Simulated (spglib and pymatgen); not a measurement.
Simulated powder pattern, Cu Kα1, λ = 1.54056 Å (kinematic, ideal powder, no thermal factors, no anomalous dispersion; the 14 strongest lines at most, above 1 %, up to 2θ = 90°):

```csv
2θ (°),I/Imax (%)
21.07,1.1
29.97,100
36.93,7.0
42.90,32
53.22,40
62.29,20
70.66,18
74.67,1.9
78.61,6.5
86.35,22
```

Task: Pick the candidate that matches the pattern.
A. BaZrO3, Pm-3m (No. 221), a = b = c = 4.2124 Å, α = β = γ = 90.00°
B. BaZrSe3, P6₃/mmc (No. 194), a = b = 7.2626 Å, c = 6.4491 Å, α = β = 90.00°, γ = 120.00°
C. Ba2ZrS4, I4/mmm (No. 139), a = b = 4.9892 Å, c = 15.8808 Å, α = β = γ = 90.00°
D. SrZrO3, I4/mcm (No. 140), a = b = 5.7697 Å, c = 8.3686 Å, α = β = γ = 90.00°

Result: A, BaZrO3, Pm-3m (No. 221), a = b = c = 4.2124 Å, α = β = γ = 90.00°

Other candidates: Ba2ZrS4, DFT-relaxed, Materials Project mp-3813; BaZrSe3, DFT-relaxed, Materials Project mp-1079300; SrZrO3, DFT-relaxed, Materials Project mp-5076.

Structure: Materials Project mp-3834, relaxed with DFT. By spglib and pymatgen, symprec 0.01 Å.
